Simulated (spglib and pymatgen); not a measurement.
SrH2O2 structure problem

```yaml
crystal:
  lattice:
    - [9.83839, 0.00000, 0.00000]
    - [0.00000, 3.91296, 0.00000]
    - [0.00000, 0.00000, 6.01057]
  atoms:
    - { symbol: Sr, position: [0.34048, 0.75000, 0.60243] }
    - { symbol: Sr, position: [0.65952, 0.25000, 0.39757] }
    - { symbol: Sr, position: [0.15952, 0.25000, 0.10243] }
    - { symbol: Sr, position: [0.84048, 0.75000, 0.89757] }
    - { symbol: H, position: [0.02647, 0.75000, 0.37126] }
    - { symbol: H, position: [0.97353, 0.25000, 0.62874] }
    - { symbol: H, position: [0.47353, 0.25000, 0.87126] }
    - { symbol: H, position: [0.52647, 0.75000, 0.12874] }
    - { symbol: H, position: [0.40793, 0.25000, 0.18493] }
    - { symbol: H, position: [0.59207, 0.75000, 0.81507] }
    - { symbol: H, position: [0.09207, 0.75000, 0.68493] }
    - { symbol: H, position: [0.90793, 0.25000, 0.31507] }
    - { symbol: O, position: [0.62481, 0.75000, 0.12692] }
    - { symbol: O, position: [0.37519, 0.25000, 0.87308] }
    - { symbol: O, position: [0.87519, 0.25000, 0.62692] }
    - { symbol: O, position: [0.12481, 0.75000, 0.37308] }
    - { symbol: O, position: [0.39365, 0.25000, 0.34573] }
    - { symbol: O, position: [0.60635, 0.75000, 0.65427] }
    - { symbol: O, position: [0.10635, 0.75000, 0.84573] }
    - { symbol: O, position: [0.89365, 0.25000, 0.15427] }
```

Compute the reciprocal basis b1, b2, b3 (a_i·b_j = 2π δ_ij).

rows in 1/Å:
```
0.6386  0.0000  0.0000
0.0000  1.6057  0.0000
0.0000  0.0000  1.0454
```

Zone volume 1.072 Å⁻³.

How many irreducible k-points remain of a Γ-centred 3×6×4 mesh, with time reversal?

24 of 72.

The structure is the DFT-relaxed one (GGA, GGA+U or r2SCAN) of Materials Project entry mp-27425. Worked out with spglib and pymatgen to 0.01 Å.
